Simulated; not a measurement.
This concerns the energy of the reaction as written. Reaction: cell B → cell A. A negative value means that the right-hand side lies lower.

Cell A: a sheet of composition W2C, 3 atoms, hexagonal cell of 2.84 Å (7.0 Å²), symmetry P-6m2, 2.8 Å thick under 16 Å of vacuum, in-plane vectors relaxed; planes from bottom to top: W | C | W; a model cell; spin state with PBE: run without spin, k-point mesh 12×12×1.
```
CELL_PARAMETERS angstrom
      2.84460     0.00000     0.00000
     -1.42230     2.46350     0.00000
      0.00000     0.00000    18.52879
ATOMIC_POSITIONS crystal
  W  0.33333 0.66667 0.57491
  C  0.00000 0.00000 0.50000
  W  0.33333 0.66667 0.42509
```

Cell B: a sheet of composition W2C, 3 atoms, hexagonal cell of 2.87 Å (7.1 Å²), symmetry P-3m1, 2.7 Å thick under 16 Å of vacuum, in-plane vectors relaxed; planes from bottom to top: W | C | W; a model cell; spin state with PBE: run without spin, k-point mesh 12×12×1.
```xyz
3
Lattice="2.8726 0.0000 0.0000 -1.4363 2.4878 0.0000 0.0000 0.0000 18.5288" Properties=species:S:1:pos:R:3 pbc="T T T"
W      0.0000     1.6585    10.5904
C      0.0000     0.0000     9.2644
W      1.4363     0.8293     7.9384
```

Plane-wave PAW calculations with the program, its default PAW set, cutoff 420 eV, 500 eV for r2SCAN. The structures are at rest with PBE; other levels are single points on them. Neutral cells; Fermi-Dirac smearing of at most 0.05 eV in the solids, energies taken to zero width. The lattices are those relaxed with PBE, so at other levels the solids can be strained, which adds to the spread. A dispersion term (D3(BJ), or D4 for r2SCAN) was computed beside these levels and is taken off wherever the name lacks it. No zero-point or thermal terms. Spin-orbit coupling is left out. Cell A has symmetry P-6m2 and got no random move, so less symmetric positions, which may lie lower, weren't tried. Cell B has symmetry P-3m1 and got no random move, so less symmetric positions, which may lie lower, weren't tried.

What is the computed value (PBE)?

-0.49 eV, for cell B → cell A.

What do the other levels give, and how wide is the spread?


```tsv
Method	value (eV)	less PBE
r2SCAN	-0.54	-0.05
```

The levels span 0.05 eV, from r2SCAN (-0.54) to PBE (-0.49).
